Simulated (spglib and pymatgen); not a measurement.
Simulated powder pattern, Fe Kα, λ = 1.93735 Å (kinematic, ideal powder, no thermal factors, no anomalous dispersion; the 14 strongest lines at most, above 1 %, up to 2θ = 90°):

```csv
2θ (°),I/Imax (%)
32.52,27
34.73,7.4
37.73,14
48.31,100
50.65,37
52.21,57
58.03,30
62.87,9.2
71.31,19
73.29,14
78.78,6.5
81.82,25
82.49,5.2
89.61,3.9
```

**Question.** Which structure gives this pattern?
A) Hf6CoSb2, P-62m (No. 189), a = b = 7.7022 Å, c = 3.5556 Å, α = β = 90.00°, γ = 120.00°
B) HfGaCo, P-62m (No. 189), a = b = 6.9185 Å, c = 3.2460 Å, α = β = 90.00°, γ = 120.00°
C) HfGaNi, P-62m (No. 189), a = b = 6.8128 Å, c = 3.3789 Å, α = β = 90.00°, γ = 120.00°
D) Hf2CoP, P2₁/m (No. 11), a = 5.1530 Å, b = 3.5646 Å, c = 7.3577 Å, α = γ = 90.00°, β = 109.33°

**Answer.** B, HfGaCo, P-62m (No. 189), a = b = 6.9185 Å, c = 3.2460 Å, α = β = 90.00°, γ = 120.00°

Other candidates: Hf6CoSb2, DFT-relaxed, Materials Project mp-1206239; HfGaNi, DFT-relaxed, Materials Project mp-1079860; Hf2CoP, DFT-relaxed, Materials Project mp-29154.

Coordinates from mp-1095158 of the Materials Project (computed, not measured). (spglib and pymatgen; tolerance 0.01 Å.)
